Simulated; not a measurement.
Planning a run of the program on V2O5 (Pmmn). The input:

```yaml
crystal:
  lattice:
    - [3.564, 0.0, 0.0]
    - [0.0, 11.512, 0.0]
    - [0.0, 0.0, 4.368]
  atoms:
    - { symbol: V, position: [0.0, 0.85118, 0.1083] }
    - { symbol: V, position: [0.0, 0.14882, 0.1083] }
    - { symbol: V, position: [0.5, 0.35118, 0.8917] }
    - { symbol: V, position: [0.5, 0.64882, 0.8917] }
    - { symbol: O, position: [0.0, 0.8543, 0.469] }
    - { symbol: O, position: [0.0, 0.1457, 0.469] }
    - { symbol: O, position: [0.5, 0.3543, 0.531] }
    - { symbol: O, position: [0.5, 0.6457, 0.531] }
    - { symbol: O, position: [0.0, 0.6811, 0.997] }
    - { symbol: O, position: [0.0, 0.3189, 0.997] }
    - { symbol: O, position: [0.5, 0.1811, 0.003] }
    - { symbol: O, position: [0.5, 0.8189, 0.003] }
    - { symbol: O, position: [0.0, 0.0, 0.999] }
    - { symbol: O, position: [0.5, 0.5, 0.001] }
kpoints:
  mp_grid: { grid: [8, 4, 8] }
hamiltonian:
  xc: lda
scf:
  occupations: { method: fixed }
gw:
  n_empty_bands: 122
  ecut_chi: 110
  qp_bands: [v1, c1]
  qp_kpoints: []
  bse:
    transition_bands: [v4, c2]
    qp_source: scissors
    spin: singlet
    broadening: 0.1
    e_max: 6
    de: 0.05
    n_excitons: 8
    scissors: 1.813
```

```sh
dft run input.yaml --threads 8 --pin off --max-ram 55296MiB --backend cuda --events-out ev --progress --plain --runs-dir out --devices 1 --max-vram 24GiB  # rebuilt from the run's record
```

Question: How long will it take on 1 × NVIDIA H100 80GB HBM3 with 8 threads of AMD EPYC 7R13 (Zen 3), shared host, and how much memory?

It took 62 s; on shared hardware allow 31 s to 2.1 min. Peak host memory was 4.5 GiB. The sizes that set the cost: 3495 plane waves a state, 75 irreducible k points, 178 bands summed, 447 plane waves in the screening, 2048 rows in the electron-hole matrix and 11 SCF cycles.

The kernel grows as the square of the matrix size, and full diagonalisation as its cube.

[Paths, hosts, dates, memory and timing lines, banners, echoed tables and standing remarks are left out of the program output.]

[Logs are printed without paths, hosts, clocks, repeated set-up lines and the standing remarks that a program may print on its own settings, such as how far it seeks lower states.]

[Runs of the session that timed out or met a known fault of the program may be left out.]

[Cells called generated may have been cut or substituted from an entry of the Crystallography Open Database or the Materials Project.]

[Hosts, paths, dates, database ids (printed as entryN), source tags and the programs' standing remarks are cut or masked in the printed files.]
